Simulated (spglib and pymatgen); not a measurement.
Space group C2/c (No. 15); a = 13.4646 Å, b = 5.4040 Å, c = 5.3461 Å, α = γ = 90.00°, β = 112.89°

```json
[
 {"atom": "Mn", "site": "4c", "symmetry": "-1", "x": "0.2500", "y": "0.2500", "z": "0.0000"},
 {"atom": "Tl", "site": "4e", "symmetry": "2", "x": "0.0000", "y": "0.2322", "z": "0.2500"},
 {"atom": "F", "site": "8f", "symmetry": "1", "x": "0.3915", "y": "0.1528", "z": "0.1039"},
 {"atom": "F", "site": "8f", "symmetry": "1", "x": "0.2115", "y": "0.0703", "z": "0.6764"}
]
```

Expand the sites to the full conventional cell.

24 atoms, in fractional coordinates:

```
atom       x       y       z
----  ------  ------  ------
Mn    0.2500  0.2500  0.0000
Mn    0.2500  0.7500  0.5000
Mn    0.7500  0.2500  0.5000
Mn    0.7500  0.7500  0.0000
Tl    0.0000  0.2322  0.2500
Tl    0.0000  0.7678  0.7500
Tl    0.5000  0.2678  0.7500
Tl    0.5000  0.7322  0.2500
F     0.1085  0.3472  0.8961
F     0.1085  0.6528  0.3961
F     0.3915  0.1528  0.1039
F     0.3915  0.8472  0.6039
F     0.6085  0.1528  0.3961
F     0.6085  0.8472  0.8961
F     0.8915  0.3472  0.6039
F     0.8915  0.6528  0.1039
F     0.2115  0.0703  0.6764
F     0.2115  0.9297  0.1764
F     0.2885  0.4297  0.3236
F     0.2885  0.5703  0.8236
F     0.7115  0.4297  0.1764
F     0.7115  0.5703  0.6764
F     0.7885  0.0703  0.8236
F     0.7885  0.9297  0.3236
```

Coordinates from mp-1102938 of the Materials Project (computed, not measured). Analysis: spglib and pymatgen, 0.01 Å.
